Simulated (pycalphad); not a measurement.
# Phase fractions of Cu-8.6Mg (at.%)

Source of the numbers: pycalphad with the COST 507 light-alloy database (1999); pressure 1 atm. The database dates from 1999; later assessments differ in places, in temperatures and in the compounds included. Phase fractions are per mole of atoms. Diffusion is slow at the low end, where real alloys seldom reach equilibrium.

| T (K) | LIQUID | FCC_A1 | LAVES_C15 |
|---|---|---|---|
| 1250 | 1.000 | - | - |
| 1200 | 0.773 | 0.227 | - |
| 1150 | 0.560 | 0.440 | - |
| 1100 | 0.400 | 0.600 | - |
| 1050 | 0.260 | 0.740 | - |
| 1000 | 0.122 | 0.878 | - |
| 950 | - | 0.913 | 0.087 |
| 900 | - | 0.894 | 0.106 |
| 850 | - | 0.876 | 0.124 |
| 800 | - | 0.858 | 0.142 |
| 750 | - | 0.841 | 0.159 |
| 700 | - | 0.825 | 0.175 |
| 650 | - | 0.811 | 0.189 |
| 600 | - | 0.797 | 0.203 |
| 550 | - | 0.785 | 0.215 |
| 500 | - | 0.774 | 0.226 |
| 450 | - | 0.764 | 0.236 |
| 400 | - | 0.756 | 0.244 |
| 350 | - | 0.750 | 0.250 |

Database names, with the compositions (at.%) that they take in these runs: LAVES_C15: Cu 67-69 Mg 31-33. FCC_A1 is fcc.
